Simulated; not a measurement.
Species: NO3, net charge -1, singlet state. It need not be the lowest isomer of its formula. Whether it binds its extra electron was not tested at this geometry. 
Coordinates optimised at B3LYP-D3(BJ)/def2-TZVP:
SMILES: [O-]ON=O
```xyz
4

O     -0.8518    -0.2629    -1.1141
O     -0.7832    -0.2478     0.2678
N      0.3879     0.1181     0.8517
O      1.2955     0.4074     0.1011
```
Charge -1, spin multiplicity 1.

Basis-set convergence of Hartree-Fock and MP2 correlation energies (hartree) with the program. Cores are frozen in the correlated levels unless marked. Spin-orbit coupling is left out. No relativistic terms. This anion needs diffuse functions, which these sets lack.

The Hartree-Fock reference is unstable (checked in the largest basis), which strains HF and MP2. The T1 diagnostic of CCSD in the largest basis is 0.037, which is high, so the coupled-cluster rows are less sure than usual.

```csv
basis,functions,E(HF),"E(corr, MP2)"
cc-pVDZ,-,-278.82272,-0.73113
cc-pVTZ,120,-278.91646,-0.92904
cc-pVQZ,220,[?],[?]
```

### Question
Complete the blanks.

### Answer

- cc-pVQZ, E(HF): -278.94248
- cc-pVQZ, E(corr, MP2): -1.00369
